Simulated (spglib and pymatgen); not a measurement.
Input:

```xyz
4
Lattice="4.0022 0.0000 0.0000 -2.0011 3.4660 0.0000 0.0000 0.0000 6.8785" Properties=species:S:1:pos:R:3 pbc="T T T"
Li     0.0000     0.0000     3.4393
Ti     0.0000     0.0000     0.0000
Te     0.0000     2.3106     1.6415
Te     2.0011     1.1553     5.2371
```

**Question.** Find the space group, the conventional cell and the occupied Wyckoff positions.

**Answer.** Trigonal, point group -3m, Pearson symbol hP4; the primitive cell holds 4 atoms. Sites, in one of the equivalent choices of origin:

Space group P-3m1 (No. 164); a = 4.002 Å, b = 4.002 Å, c = 6.879 Å, α = 90.00°, β = 90.00°, γ = 120.00°

| atom | site | symmetry | x | y | z |
|---|---|---|---|---|---|
| Li | 1b | -3m. | 0.0000 | 0.0000 | 0.5000 |
| Ti | 1a | -3m. | 0.0000 | 0.0000 | 0.0000 |
| Te | 2d | 3m. | 0.3333 | 0.6667 | 0.2386 |

Structure: Materials Project mp-10189, relaxed with DFT. Worked out with spglib and pymatgen to 0.01 Å.
